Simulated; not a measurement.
Species: SnH$_{2}$ClF, charge 0, singlet. SnH2ClF (SMILES [F][SnH2][Cl]).
B3LYP-D3(BJ)/def2-TZVP minimum from the program:
```xyz
5

Sn    -0.4128    -0.2107     0.1239
F     -1.0953     1.4683    -0.5316
Cl     1.8995    -0.0607    -0.1328
H     -0.7826    -0.2479     1.7810
H     -1.0092    -1.3993    -0.9325
```

Atomisation energy term by term, kcal/mol (programs: the program). UHF or UKS for unpaired electrons; spin-orbit terms are left out. Cores are frozen in correlated methods (noble-gas shells, and filled d and f shells in the p block). Past Kr the def2 sets carry scalar-relativistic core potentials. CBS(X,Y): correlation extrapolated as X^-3, Hartree-Fock from the larger set. A bracket is a step between two methods taken in the basis named. Where a partner has so few electrons that a lower coupled-cluster level is exact, that level stands in. Spin-orbit terms, left out, reach several kcal/mol for Br and I, and more for heavier atoms.

```csv
term,basis,kcal/mol
Hartree-Fock,def2-QZVPP,221.97
CCSD correlation,"CBS(def2-TZVPP,def2-QZVPP)",92.95
(T),"CBS(def2-TZVPP,def2-QZVPP)",6.67
CCSDT(Q) - CCSD(T),def2-SVP,0.61
sum: De,,322.2
```
